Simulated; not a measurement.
Worked example: self-consistent single point of a (111) slab of Li2Se (cut from a parent of space group no. 225; 9 atoms in the cell) in the unnamed code.

Level of theory: LDA (PW92), default PAW files made with PBE (plane waves; the unnamed code).

```xyz
9
Lattice="4.2214 0.0000 0.0000 2.1107 3.6559 0.0000 0.0000 0.0000 22.6170" Properties=species:S:1:pos:R:3 pbc="T T T"
Li     4.2214     2.4372     7.0000
Li     2.1107     1.2186     8.7234
Li     0.0000     0.0000    10.4468
Li     4.2214     2.4372    12.1702
Li     2.1107     1.2186    13.8936
Li     0.0000     0.0000    15.6170
Se     0.0000     0.0000     7.8617
Se     2.1107     1.2186    11.3085
Se     4.2214     2.4372    14.7553
```

Reference input (self-consistent single point, DFT, LDA (PW92), plane waves, default PAW files made with PBE): basis.ecutwfc = 420 eV; kpoints.mp_grid.grid = 6 6 1; hamiltonian.xc = lda; hamiltonian.pseudopotentials = {kind: paw} (the program's default PAW files); scf.occupations.method = fermi_dirac; scf.occupations.width = 0.01 eV. This run's input differs from it in these lines:

Input for the unnamed code:
```diff
@@ -16,3 +16,3 @@
 basis:
-  ecutwfc: 420.0
+  ecutwfc: 210.0
 kpoints:
```

Output, abridged:

```
SCF iter   1: F=—  HF=-17365.013711 eV  |F-HF|=—  |Δ(HF+E_count)|=         —  Δρ=4.81e-3  dr2=2.36e-2  ethr=1.77e-3  ⟨swp⟩=7.7  Hψ=1241  notcnv=0
all-band conjugate gradients solve this SCF's bands
preconditioner: auto → Resta (q_TF=auto, 2.067 Å⁻¹)
SCF iter   2: F=—  HF=-17363.912879 eV  |F-HF|=—  |Δ(HF+E_count)|=    1.10e0  Δρ=4.18e-3  dr2=6.58e-2  ethr=3.57e-5  ⟨swp⟩=3.1  Hψ=657  notcnv=0  defer=26
   [... lines left out ...]
SCF iter   5: F=—  HF=-17363.761125 eV  |F-HF|=—  |Δ(HF+E_count)|=   2.04e-4  Δρ=6.74e-5  dr2=1.20e-4  ethr=9.76e-7  ⟨swp⟩=2.0  Hψ=367  notcnv=0  defer=26
SCF iter   6: F=—  HF=-17363.761091 eV  |F-HF|=—  |Δ(HF+E_count)|=   3.44e-5  Δρ=1.88e-5  dr2=1.18e-6  ethr=1.82e-7  ⟨swp⟩=2.0  Hψ=331  notcnv=0  defer=26
SCF iter   7: F=—  HF=-17363.761112 eV  |F-HF|=—  |Δ(HF+E_count)|=   2.15e-5  Δρ=5.87e-6  dr2=1.78e-7  ethr=1.79e-9  ⟨swp⟩=2.0  Hψ=383  notcnv=0  defer=26
SCF iter   8: F=-17363.761113 eV  HF=-17363.761113 eV  |F-HF|=4.34e-8  |Δ(HF+E_count)|=   4.19e-7  Δρ=1.37e-6  dr2=6.30e-9  ethr=1.52e-10  ⟨swp⟩=27.6  Hψ=1429  notcnv=0
SCF 1 converged in 8 iterations: F = -17363.761113 eV  dr2 = 6.30e-9
Free energy (F): -17363.761113 eV
Internal energy: -17363.761113 eV  (E = F + TS)
E sigma→0 (E₀):  -17363.761113 eV
Fermi energy:    0.583549 eV
--- Forces (eV/Å), atoms counted from 1 ---
  atom   1  Li     0.00000000     0.00000000     0.40352553
  atom   2  Li    -0.00000000    -0.00000000     0.03780555
  atom   3  Li     0.00000000     0.00000000     0.01028301
  atom   4  Li    -0.00000000    -0.00000000    -0.01028301
  atom   5  Li     0.00000000     0.00000000    -0.03780555
  atom   6  Li    -0.00000000    -0.00000000    -0.40352553
  atom   7  Se    -0.00000000     0.00000000    -0.25203279
  atom   8  Se     0.00000000     0.00000000     0.00000000
  atom   9  Se     0.00000000    -0.00000000     0.25203279
--- Stress (GPa, compression-positive) ---
       -1.485351      -0.000000       0.000000
       -0.000000      -1.485351       0.000000
        0.000000       0.000000      -0.886128
  P = ⅓ Tr σ = -1.2856 GPa (-12.856 kbar)
  The stress holds the Pulay correction. Without it, at fixed plane waves, as pw.x and ABINIT print it: P = -17.6592 GPa
```

The run converged in 8 iterations. Against the reference run the free energy goes up by 747 meV/atom, the largest force moves little (0.405 to 0.404 eV/Å) and the gap on the mesh goes from 2.707 to 2.718 eV.

The starting cell has typed, rounded lattice constants, without a prior relaxation at this level. The slab is cut from that crystal, and its faces are unrelaxed. Its lattice was rescaled by up to half a per cent. Spin polarisation is off, though cut faces can carry moments; a gap of a slab can lie between surface states. The cutoff lies below the one recommended for these files.
